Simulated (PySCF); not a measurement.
Gas-phase reaction: 3 N2 + 4 SiH4 → 4 H2SiNH + 2 NH2

Computed with PySCF and rigid-rotor harmonic-oscillator thermochemistry at 1 bar. † marks an energy on the PBE0/def2-TZVP geometry and frequencies; other levels use their own. CCSD(T) freezes the core. 6-31G* has spherical d functions here. Open shells (unrestricted): NH2 (multiplicity 2); the rest are closed-shell singlets. B3LYP is the form with VWN-RPA correlation. H2SiNH: computed as isolated molecules; such fragments, hydroxides, amides, oligomers or adducts are transient or little studied in the gas. CCSD(T) isn't extrapolated to the basis-set limit; its ΔH°(298 K) is 1087.8 kJ in def2-SVP and 944.8 kJ in def2-TZVPP. The harmonic model lacks anharmonicity and excited electronic states, which grow with temperature; levels with a mode under 35 cm⁻¹ are left out. Warning, large T1 diagnostic: H2SiNH (CCSD(T)/def2-SVP†).

ΔH° and ΔS° at 298 K: B3LYP/6-31G* 983 kJ, -22 J/K; B3LYP/def2-TZVP† 896 kJ, -21 J/K; CCSD(T)/def2-SVP† 1088 kJ, -21 J/K; CCSD(T)/def2-TZVPP† 945 kJ, -21 J/K.

With the heat capacities included, give log10 K (1 bar) at 800, 1200, 1400, 1600, 1800 K from B3LYP/6-31G*, B3LYP/def2-TZVP†, CCSD(T)/def2-SVP†, CCSD(T)/def2-TZVPP†.


| T (K) | B3LYP/6-31G* | B3LYP/def2-TZVP† | CCSD(T)/def2-SVP† | CCSD(T)/def2-TZVPP† |
|---|---|---|---|---|
| 800 | -65.1 | -59.4 | -71.9 | -62.5 |
| 1200 | -43.6 | -39.8 | -48.1 | -41.9 |
| 1400 | -37.5 | -34.2 | -41.3 | -36.0 |
| 1600 | -32.9 | -30.0 | -36.2 | -31.6 |
| 1800 | -29.3 | -26.7 | -32.3 | -28.1 |
